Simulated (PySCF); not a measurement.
Gas-phase reaction: trisilylamine + 6 NH → 3 H3SiNH2 + 2 N2

Energies from PySCF, thermal terms from the rigid-rotor harmonic-oscillator model, ideal gas at 1 bar. † marks an energy on the PBE0/def2-TZVP geometry and frequencies; other levels use their own. 6-31G* has spherical d functions here. Open shells (unrestricted): NH (multiplicity 3); the rest are closed-shell singlets. B3LYP is the form with VWN-RPA correlation. H3SiNH2: computed as isolated molecules; such fragments, hydroxides, amides, oligomers or adducts are transient or little studied in the gas.

B3LYP/6-31G* gives ΔH°(298 K) = -2094 kJ.

Question: What do BLYP/def2-TZVP†, PBE0/def2-SVP†, ωB97X-V/def2-TZVP† give?

Answer: BLYP/def2-TZVP†: -2202 kJ; PBE0/def2-SVP†: -2128 kJ; ωB97X-V/def2-TZVP†: -2194 kJ. For scale, ΔH°(298 K) is -2094 kJ at this level, -2197 kJ at ωB97M-V/def2-TZVP†, and runs from -2568 to -1219 kJ over the 17 levels computed († marks an energy on the PBE0/def2-TZVP geometry).
